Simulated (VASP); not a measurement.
**GaPPt5: the relaxed cell at several levels**

Wanted: equilibrium cells of GaPPt5 at many levels, with their cost. The levels: LDA, PBEsol, r2SCAN, r2SCAN + rVV10, vdW-DF-cx, PBEsol + D3(BJ) and AM05. The start is a computed cell from the Materials Project.

Method: LDA; plane waves and PAW (Ga_d, P, Pt), in the first sound run; inputs show where later runs differ, in VASP 6.6.1.

This is a report of a sequence of runs, with most program output left out.

**1. The structure**

Before any relaxation, the start is as follows. Symmetry: P4/mmm, No. 123, tetragonal system. Conventional cell: a = 3.918 Å, b = 3.918 Å, c = 6.885 Å, α = 90.00°, β = 90.00°, γ = 90.00°. Nearest to Ga lie 12 Pt at 2.77 to 2.80 Å. Nearest to P lie 8 Pt at 2.43 Å. Nearest to Pt lie 2 P at 2.43 Å and 6 Pt at 2.77 to 2.80 Å and 2 Ga at 2.80 Å. Nearest to Pt lie 4 Ga at 2.77 Å and 8 Pt at 2.80 Å. Farther neighbours are not listed.

Structure file:

```cif
data_structure
_symmetry_space_group_name_H-M 'P 1'
_symmetry_Int_Tables_number 1
_cell_length_a 3.9176
_cell_length_b 3.9176
_cell_length_c 6.8846
_cell_angle_alpha 90.000
_cell_angle_beta 90.000
_cell_angle_gamma 90.000
_cell_volume 105.66
loop_
_atom_site_label
_atom_site_type_symbol
_atom_site_fract_x
_atom_site_fract_y
_atom_site_fract_z
_atom_site_occupancy
Ga1 Ga 0.50000 0.50000 0.00000 1
P2 P 0.00000 0.00000 0.50000 1
Pt3 Pt 0.00000 0.50000 0.28992 1
Pt4 Pt 0.00000 0.50000 0.71008 1
Pt5 Pt 0.50000 0.00000 0.28992 1
Pt6 Pt 0.50000 0.00000 0.71008 1
Pt7 Pt 0.00000 0.00000 0.00000 1
```

**2. Relaxation with LDA**

Properties are meant for the cell that this level of theory prefers, so cell and atoms are relaxed first (ISIF = 3) until forces and stress are small; EDIFFG sets the threshold. LDA, the lowest rung, knows the local density alone.

File INCAR:

```
SYSTEM = GaPPt5
PREC = Accurate
ENCUT = 520
EDIFF = 1E-06
NELM = 100
ISMEAR = -1
SIGMA = 0.05
LREAL = .FALSE.
ALGO = Normal
GGA = CA
NBANDS = 42
LASPH = .TRUE.
LORBIT = 11
LWAVE = .FALSE.
LCHARG = .FALSE.
KPAR = 8
IBRION = 2
NSW = 60
ISIF = 3
EDIFFG = -0.01
```

File POSCAR:

```
GaPPt5
1.0
    3.9176303600      0.0000000000      0.0000000000
    0.0000000000      3.9176303600      0.0000000000
    0.0000000000      0.0000000000      6.8845979100
Ga P Pt
1 1 5
Direct
    0.5000000000      0.5000000000      0.0000000000
    0.0000000000      0.0000000000      0.5000000000
    0.0000000000      0.5000000000      0.2899181300
    0.0000000000      0.5000000000      0.7100818700
    0.5000000000      0.0000000000      0.2899181300
    0.5000000000      0.0000000000      0.7100818700
    0.0000000000      0.0000000000      0.0000000000
```

File KPOINTS:

```
Automatic mesh
0
Gamma
6 6 4
0 0 0
```

The projector-augmented-wave data sets are Ga_d, P and Pt (PBE family, release 64).

On the command line:

```bash
> mpirun -np 8 vasp_std
```

It took 43 s on 8 MPI ranks of Intel Xeon 6975P-C (Granite Rapids), shared host; peak memory 2.3 GiB; 4.5 min of CPU time.

The k-mesh is coarse for a metal. The PAW data sets were made with PBE, though LDA sets exist; this is a small mismatch. The run keeps the 16 symmetry operations of its start, so it cannot find a distortion of lower symmetry.

Step by step:

```
step  energy less that of the first step (eV)  largest force (eV/Å)  pressure (GPa)  volume (Å³)
   1                                   0.0000                0.0218           -6.45       105.66
   2                                   0.2878                0.0284           18.99        96.64
   3                                  -0.0580                0.0292           -0.16       102.93
   4                                  -0.0580                0.0293            0.02       102.87
   5                                  -0.0582                0.0092           -0.01       102.87
```

```
conventional cell, symmetrised  before  after  change
                         a (Å)   3.918  3.881  -0.9 %
                         b (Å)   3.918  3.881  -0.9 %
                         c (Å)   6.885  6.831  -0.8 %
              volume (Å³/atom)   15.09  14.70  -2.6 %
```

The relaxed structure:

```xyz
7
Lattice="3.8807 0.0000 0.0000 0.0000 3.8807 0.0000 0.0000 0.0000 6.8305" Properties=species:S:1:pos:R:3 pbc="T T T"
Ga    1.9404    1.9404    0.0000
P     0.0000    0.0000    3.4153
Pt    0.0000    1.9404    1.9788
Pt    0.0000    1.9404    4.8517
Pt    1.9404    0.0000    1.9788
Pt    1.9404    0.0000    4.8517
Pt    0.0000    0.0000    0.0000
```

Numbers from this step:

```
electrons                       : 68
bands                           : 42
irreducible k-points            : 30
symmetry operations             : 16
free energy (TOTEN)             : -50.6690 eV
energy at zero smearing         : -50.6633 eV
Fermi energy                    : 11.00 eV
pressure                        : -0.006989 GPa
metallic                        : yes
SCF cycles over all ionic steps : 44
```

It ends with a largest force of 0.009 eV/Å and a pressure of -0.01 GPa. The conventional cell has a = 3.881 and c = 6.831 Å.

**3. Relaxation with PBEsol**

This step: PBEsol; plane waves and PAW (Ga_d, P, Pt) (VASP 6.6.1).

PBEsol restores the gradient expansion of exchange and is tuned for the cells of solids.

INCAR: that of step 2 with these lines changed.

```diff
@@ -9,3 +9,3 @@
 ALGO = Normal
-GGA = CA
+GGA = PS
 NBANDS = 42
```

POSCAR is that of step 2.

KPOINTS is that of step 2.

On the command line:

```bash
> mpirun -np 8 vasp_std
```

The job ended after 53 s (8 MPI ranks; peak memory 2.5 GiB).

The PAW data sets were made with PBE, which is usual practice but a small mismatch for other functionals.

Step by step:

```
step  energy less that of the first step (eV)  largest force (eV/Å)  pressure (GPa)  volume (Å³)
   1                                   0.0000                0.0406           -3.53       105.66
   2                                   0.0749                0.0044            8.98       100.66
   3                                  -0.0177                0.0272           -0.03       104.11
   4                                  -0.0177                0.0269            0.06       104.08
   5                                  -0.0178                0.0139            0.04       104.08
   6                                  -0.0178                0.0006            0.04       104.08
```

```
conventional cell, symmetrised  before  after  change
                         a (Å)   3.918  3.896  -0.5 %
                         b (Å)   3.918  3.896  -0.5 %
                         c (Å)   6.885  6.856  -0.4 %
              volume (Å³/atom)   15.09  14.87  -1.5 %
```

Final coordinates:

```xyz
7
Lattice="3.8961 0.0000 0.0000 0.0000 3.8961 0.0000 0.0000 0.0000 6.8565" Properties=species:S:1:pos:R:3 pbc="T T T"
Ga    1.9481    1.9481    0.0000
P     0.0000    0.0000    3.4282
Pt    0.0000    1.9481    1.9908
Pt    0.0000    1.9481    4.8657
Pt    1.9481    0.0000    1.9908
Pt    1.9481    0.0000    4.8657
Pt    0.0000    0.0000    0.0000
```

Numbers from this step:

```
free energy (TOTEN)             : -47.33 eV
energy at zero smearing         : -47.33 eV
Fermi energy                    : 10.90 eV
pressure                        : 0.04062 GPa
SCF cycles over all ionic steps : 46
```

It ends at 14.87 Å³/atom, -1.5 % from the start, with 0.04 GPa left. The conventional cell has a = 3.896 and c = 6.856 Å.

**4. Relaxation with r2SCAN**

This step: r2SCAN; plane waves and PAW (Ga_d, P, Pt) (VASP 6.6.1).

r2SCAN adds the kinetic-energy density, costs more than a GGA and is run with LASPH.

INCAR: that of step 3 with these lines changed.

```diff
@@ -9,5 +9,5 @@
 ALGO = Normal
-GGA = PS
+METAGGA = R2SCAN
+LASPH = .TRUE.
 NBANDS = 42
-LASPH = .TRUE.
 LORBIT = 11
```

POSCAR is that of step 3.

KPOINTS is that of step 3.

On the command line:

```bash
> mpirun -np 8 vasp_std
```

Run time: 3 min. Hardware: 8 MPI ranks; peak memory 2.6 GiB; 20 min of CPU time.

The steps of the relaxation:

```
step  energy less that of the first step (eV)  largest force (eV/Å)  pressure (GPa)  volume (Å³)
   1                                   0.0000                0.0428            0.11       105.66
   2                                  -0.0004                0.0238           -0.22       105.82
   3                                  -0.0004                0.0184           -0.32       105.86
   4                                  -0.0006                0.0042           -0.09       105.76
   5                                  -0.0006                0.0025           -0.07       105.76
   6                                  -0.0006                0.0006           -0.03       105.74
   7                                  -0.0006                0.0029           -0.08       105.75
   8                                  -0.0006                0.0029            0.02       105.72
```

```
conventional cell, symmetrised  before  after  change
                         a (Å)   3.918  3.914  -0.1 %
                         b (Å)   3.918  3.914  -0.1 %
                         c (Å)   6.885  6.901  +0.2 %
              volume (Å³/atom)   15.09  15.10  +0.1 %
```

Final coordinates:

```
Ga P Pt
1.0
     3.91414    0.00000    0.00000
     0.00000    3.91414    0.00000
     0.00000    0.00000    6.90072
Ga P Pt
1 1 5
Direct
  0.50000 0.50000 0.00000
  0.00000 0.00000 0.50000
  0.00000 0.50000 0.29051
  0.00000 0.50000 0.70949
  0.50000 0.00000 0.29051
  0.50000 0.00000 0.70949
  0.00000 0.00000 0.00000
```

It ends at 15.10 Å³/atom, +0.1 % from the start, with 0.02 GPa left. The conventional cell has a = 3.914 and c = 6.901 Å.

**5. Relaxation with r2SCAN + rVV10**

This step: r2SCAN with rVV10; plane waves and PAW (Ga_d, P, Pt) (VASP 6.6.1).

LUSE_VDW switches on a nonlocal correlation term for dispersion.

INCAR: that of step 4 with these lines changed.

```diff
@@ -10,2 +10,6 @@
 METAGGA = R2SCAN
+LUSE_VDW = .TRUE.
+IVDW_NL = 2
+BPARAM = 11.95
+CPARAM = 0.0093
 LASPH = .TRUE.
```

POSCAR is that of step 4.

KPOINTS is that of step 4.

On the command line:

```bash
> mpirun -np 8 vasp_std
```

Run time: 6 min. Hardware: 8 MPI ranks; peak memory 4 GiB; 38 min of CPU time.

Step by step:

```
step  energy less that of the first step (eV)  largest force (eV/Å)  pressure (GPa)  volume (Å³)
   1                                   0.0000                0.0314           -1.51       105.66
   2                                   0.0129                0.0130            3.66       103.50
   3                                  -0.0035                0.0261            0.07       104.97
   4                                  -0.0035                0.0266            0.01       104.99
   5                                  -0.0037                0.0153            0.01       105.00
   6                                  -0.0037                0.0063            0.00       105.01
```

```
conventional cell, symmetrised  before  after  change
                         a (Å)   3.918  3.906  -0.3 %
                         b (Å)   3.918  3.906  -0.3 %
                         c (Å)   6.885  6.884  -0.0 %
              volume (Å³/atom)   15.09  15.00  -0.6 %
```

Final coordinates:

```xyz
7
Lattice="3.9057 0.0000 0.0000 0.0000 3.9057 0.0000 0.0000 0.0000 6.8838" Properties=species:S:1:pos:R:3 pbc="T T T"
Ga    1.9528    1.9528    0.0000
P     0.0000    0.0000    3.4419
Pt    0.0000    1.9528    1.9983
Pt    0.0000    1.9528    4.8855
Pt    1.9528    0.0000    1.9983
Pt    1.9528    0.0000    4.8855
Pt    0.0000    0.0000    0.0000
```

It ends at 15.00 Å³/atom, -0.6 % from the start, with 0.00 GPa left. The conventional cell has a = 3.906 and c = 6.884 Å. Against plain r2SCAN, the dispersion term moves a by -0.2 % and c by -0.2 %.

**6. Relaxation with vdW-DF-cx**

This step: vdW-DF-cx; plane waves and PAW (Ga_d, P, Pt) (VASP 6.6.1).

vdW-DF-cx takes its exchange from the same plasmon model as its correlation.

INCAR: that of step 5 with these lines changed.

```diff
@@ -9,7 +9,5 @@
 ALGO = Normal
-METAGGA = R2SCAN
+GGA = CX
+AGGAC = 0
 LUSE_VDW = .TRUE.
-IVDW_NL = 2
-BPARAM = 11.95
-CPARAM = 0.0093
 LASPH = .TRUE.
```

POSCAR is that of step 5.

KPOINTS is that of step 5.

On the command line:

```bash
> mpirun -np 8 vasp_std
```

The job ended after 3.3 min (8 MPI ranks; peak memory 4.6 GiB; 21 min of CPU time).

It ends at 15.02 Å³/atom, -0.5 % from the start, with 0.03 GPa left. The conventional cell has a = 3.909 and c = 6.878 Å.

**7. Relaxation with PBEsol + D3(BJ)**

This step: PBEsol with D3(BJ); plane waves and PAW (Ga_d, P, Pt) (VASP 6.6.1).

A dispersion term adds the long-range attraction that semilocal functionals lack. D3 with Becke-Johnson damping keeps a finite attraction at short range.

INCAR: that of step 6 with these lines changed.

```diff
@@ -9,7 +9,6 @@
 ALGO = Normal
-GGA = CX
-AGGAC = 0
-LUSE_VDW = .TRUE.
+GGA = PS
+IVDW = 12
+NBANDS = 42
 LASPH = .TRUE.
-NBANDS = 42
 LORBIT = 11
```

POSCAR is that of step 6.

KPOINTS is that of step 6.

On the command line:

```bash
> mpirun -np 8 vasp_std
```

Elapsed: 86 s, on 8 MPI ranks; peak memory 2.7 GiB.

It ends at 14.46 Å³/atom, -4.2 % from the start, with -0.01 GPa left. The conventional cell has a = 3.861 and c = 6.790 Å. Against plain PBEsol, the dispersion term moves a by -0.9 % and c by -1.0 %.

**8. Relaxation with AM05**

This step: AM05; plane waves and PAW (Ga_d, P, Pt) (VASP 6.6.1).

AM05 is built from the electron gas and the surface model, and does well on lattice constants.

INCAR: that of step 7 with these lines changed.

```diff
@@ -9,4 +9,3 @@
 ALGO = Normal
-GGA = PS
-IVDW = 12
+GGA = AM
 NBANDS = 42
```

POSCAR is that of step 7.

KPOINTS is that of step 7.

On the command line:

```bash
> mpirun -np 8 vasp_std
```

It took 67 s on 8 MPI ranks; peak memory 2.6 GiB; 7 min of CPU time.

It ends at 14.77 Å³/atom, -2.2 % from the start, with 0.02 GPa left. The conventional cell has a = 3.889 and c = 6.834 Å.

**9. The cells as a table**

This step: relaxed cells at several levels; plane waves and PAW (VASP 6.6.1).

This step runs nothing: it gathers the runs above.

Lengths are those of the conventional cell; cost is the wall time of each run, as given at its step, times its ranks, without the set-up around it. Results by level, by row:

```
          level  volume (Å³/atom)  change from the start (%)  a (Å)  c (Å)  cost (core minutes)
            LDA              14.7                       -2.6  3.881  6.831                 5.73
         PBEsol             14.87                       -1.5  3.896  6.856                 7.07
         r2SCAN              15.1                        0.1  3.914  6.901                 24.4
 r2SCAN + rVV10                15                       -0.6  3.906  6.884                 47.6
      vdW-DF-cx             15.02                       -0.5  3.909  6.878                   26
PBEsol + D3(BJ)             14.46                       -4.2  3.861   6.79                 11.5
           AM05             14.77                       -2.2  3.889  6.834                 8.93
```

**10. Results**

```yaml
volume_lda: 14.70 Å³/atom
volume_pbesol: 14.87 Å³/atom
volume_r2scan: 15.10 Å³/atom
volume_r2scan_rvv10: 15.00 Å³/atom
volume_vdw_df_cx: 15.02 Å³/atom
volume_pbesol_d3_bj: 14.46 Å³/atom
volume_am05: 14.77 Å³/atom
```

**Reading.** For GaPPt5 the levels give volumes between 14.46 Å³/atom (PBEsol + D3(BJ)) and 15.10 Å³/atom (r2SCAN), a spread of 4.4 %, while the cost of the finished runs spans a factor of 8.3. The costs hold the number of ionic steps as well as the price of the functional. Adding rVV10 to r2SCAN changes the volume by -0.7 % (a by -0.2 % and c by -0.2 %). Adding D3(BJ) to PBEsol changes the volume by -2.7 % (a by -0.9 % and c by -1.0 %). Within 0.02 Å all end in space group P4/mmm; the runs can't lower the symmetry of the start. The k-sampling is coarse for a metal, so the Fermi level, pressures and the shape of the cell carry errors. Spin-orbit coupling is left out. Each is a single relaxation on the plane waves of the start cell, so larger changes of volume carry a basis-set error that was not tested here. Zero-point and thermal expansion are not included.

[Lines on the potential files, build, host, timing and source positions are cut from VASP's logs without a mark.]

[Logs are printed without paths, hosts, clocks, repeated set-up lines and the standing remarks that a program may print on its own settings, such as how far it seeks lower states.]

[Hosts, paths, dates, database ids (printed as entryN), source tags and the programs' standing remarks are cut or masked in the printed files.]

[A measured line is paired with the nearest computed mode of its activity, which favours agreement.]

[In band tables of VASP the shares of atoms and orbitals are scaled to a sum of 1 inside the atoms' spheres.]
